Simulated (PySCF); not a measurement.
Gas-phase reaction: AlF₃ + C₄H₈ (trans-2-butene) ⇌ Al(CH₃)₂F + 2 C + 2 HF

Method: PySCF energies plus ideal-gas RRHO corrections (1 bar). † marks an energy on the PBE0/def2-TZVP geometry and frequencies; other levels use their own. 6-31G* has spherical d functions here. Open shells (unrestricted): C (multiplicity 3, electronic degeneracy 9); the rest are closed-shell singlets. Spin-orbit splitting is ignored; it lowers the true energy and changes the entropy of C. B3LYP is the form with VWN-RPA correlation. Methyl groups turn as free rotors in Al(CH₃)₂F. Al(CH₃)₂F: computed as isolated molecules; such fragments, hydroxides, amides, oligomers or adducts are transient or little studied in the gas. The harmonic model lacks anharmonicity and excited electronic states, which grow with temperature; levels with a mode under 35 cm⁻¹ are left out. Internal rotation in C₄H₈ (trans-2-butene) is treated as a harmonic vibration of one conformer, which makes the entropy rough.

| level | ΔE electronic, kJ | ΔH°(298 K), kJ | ΔS°(298 K), J/K | ΔG°(600 K), kJ |
|---|---|---|---|---|
| B3LYP/6-31G* | 1769 | 1723 | 427 | 1463 |
| B3LYP/def2-TZVP† | 1687 | 1643 | 428 | 1382 |
| BLYP/def2-TZVP† | 1684 | 1641 | 428 | 1380 |
| HF/6-31G* | 1400 | 1350 | 428 | 1088 |
| HF/def2-TZVP† | 1346 | 1302 | 428 | 1041 |
| M06-2X/def2-TZVP† | 1700 | 1656 | 428 | 1395 |
| PBE/def2-TZVP† | 1756 | 1712 | 428 | 1451 |
| PBE0/def2-SVP† | 1760 | 1716 | 428 | 1455 |
| PBE0/def2-TZVP | 1723 | 1679 | 428 | 1418 |
ΔH° is lowest at HF/def2-TZVP† and highest at B3LYP/6-31G*. No reference value is set beside these.
